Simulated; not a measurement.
Related cells compared by their band gap.

Cell A: B (P4₂/nnm), 50 atoms in the cell; this is a cell whose start was taken from, or built on, an entry of a structure database, and that this text hasn't matched to a measured one, k-point mesh 4×4×7 on the run's own vectors.
```xyz
50
Lattice="8.8425 0.0000 0.0000 0.0000 8.8425 0.0000 0.0000 0.0000 4.9471" Properties=species:S:1:pos:R:3 pbc="T T T"
B      2.9159     0.7631     2.0009
B      3.6581     7.3371     4.4745
B      5.9267     8.0794     2.0009
B      5.1844     1.5054     4.4745
B      2.9159     8.0794     2.9462
B      3.6581     1.5054     0.4726
B      5.9267     0.7631     2.9462
B      5.1844     7.3371     0.4726
B      1.5054     3.6581     0.4726
B      0.7631     5.9267     2.9462
B      7.3371     5.1844     0.4726
B      8.0794     2.9159     2.9462
B      1.5054     5.1844     4.4745
B      0.7631     2.9159     2.0009
B      7.3371     3.6581     4.4745
B      8.0794     5.9267     2.0009
B      2.0175     0.7319     0.4404
B      3.6894     6.4388     2.9140
B      6.8250     8.1107     0.4404
B      5.1531     2.4038     2.9140
B      2.0175     8.1107     4.5067
B      3.6894     2.4038     2.0332
B      6.8250     0.7319     4.5067
B      5.1531     6.4388     2.0332
B      2.4038     3.6894     2.0332
B      0.7319     6.8250     4.5067
B      6.4388     5.1531     2.0332
B      8.1107     2.0175     4.5067
B      2.4038     5.1531     2.9140
B      0.7319     2.0175     0.4404
B      6.4388     3.6894     2.9140
B      8.1107     6.8250     0.4404
B      1.1387     1.1387     1.9403
B      3.2826     5.5599     4.4139
B      7.7039     7.7039     1.9403
B      5.5599     3.2826     4.4139
B      1.1387     7.7039     3.0068
B      3.2826     3.2826     0.5332
B      7.7039     1.1387     3.0068
B      5.5599     5.5599     0.5332
B      2.1744     2.1744     2.8518
B      2.2469     6.5956     0.3783
B      6.6682     6.6682     2.8518
B      6.5956     2.2469     0.3783
B      2.1744     6.6682     2.0953
B      2.2469     2.2469     4.5689
B      6.6682     2.1744     2.0953
B      6.5956     6.5956     4.5689
B      0.0000     0.0000     2.4736
B      4.4213     4.4213     0.0000
```

Cell B: B (Pnnm), 28 atoms in the cell; this is a cell whose start was taken from, or built on, an entry of a structure database, and that this text hasn't matched to a measured one, k-point mesh 7×6×5 on the run's own vectors.
```xyz
28
Lattice="5.0404 0.0000 0.0000 0.0000 5.6082 0.0000 0.0000 0.0000 6.9238" Properties=species:S:1:pos:R:3 pbc="T T T"
B      3.2904     5.0887     2.0148
B      1.7500     0.5195     4.9090
B      1.7500     0.5195     2.0148
B      3.2904     5.0887     4.9090
B      0.7702     3.3236     1.4471
B      4.2702     2.2846     5.4767
B      4.2702     2.2846     1.4471
B      0.7702     3.3236     5.4767
B      0.7457     4.3253     0.0000
B      4.2947     1.2829     0.0000
B      3.2659     4.0870     3.4619
B      1.7745     1.5212     3.4619
B      4.2120     5.5628     3.4619
B      0.8284     0.0455     3.4619
B      1.6918     2.8496     0.0000
B      3.3486     2.7587     0.0000
B      1.7107     4.3805     2.5920
B      3.3297     1.2277     4.3318
B      3.3297     1.2277     2.5920
B      1.7107     4.3805     4.3318
B      4.2309     4.0318     0.8699
B      0.8095     1.5764     6.0539
B      0.8095     1.5764     0.8699
B      4.2309     4.0318     6.0539
B      0.8576     2.9201     3.4619
B      4.1828     2.6881     3.4619
B      3.3778     5.4922     0.0000
B      1.6626     0.1160     0.0000
```

Cell C: B (Cmce), 4 atoms in the cell; this is a structure built by hand that this text hasn't matched to a measured one, k-point mesh 14×14×10 on the run's own vectors.
```xyz
4
Lattice="-2.9372 0.0000 0.0000 1.4686 -2.6624 0.0000 0.0000 0.0000 3.2643" Properties=species:S:1:pos:R:3 pbc="T T T"
B     -1.4686    -1.8322     0.2941
B     -1.4686    -0.8302     1.9263
B      0.0000    -1.8322     1.3380
B      0.0000    -0.8302     2.9702
```

Plane-wave PAW calculations with the program, its default PAW set, cutoff 500 eV. The structures are at rest with PBE; other levels are single points on them. Neutral cells; Fermi-Dirac smearing of at most 0.05 eV in the solids, energies taken to zero width. The lattices are those relaxed with PBE, so at other levels the solids can be strained. Larger cells are relaxed from a start prepared with the learned potential CHGNet, on a coarser mesh till forces fall under 0.03 eV/Å, which some starts already meet. Cells are local rest points, mostly with their start's symmetry. A dispersion term ran beside these levels; it doesn't touch the electrons. Gaps are highest filled to lowest empty Kohn-Sham level on the run's k-point mesh, states of defects and surfaces included; edges off the mesh make the true gap smaller, and under 0.08 eV counts as none; a gap is called direct where the least direct separation is within 0.02 eV of it.

What does r2SCAN give for the band gap of each cell (eV)?


```
system  r2SCAN
------  ------
A         none
B         1.71
C         none
```

With r2SCAN the value is lowest for A and C and highest for B.
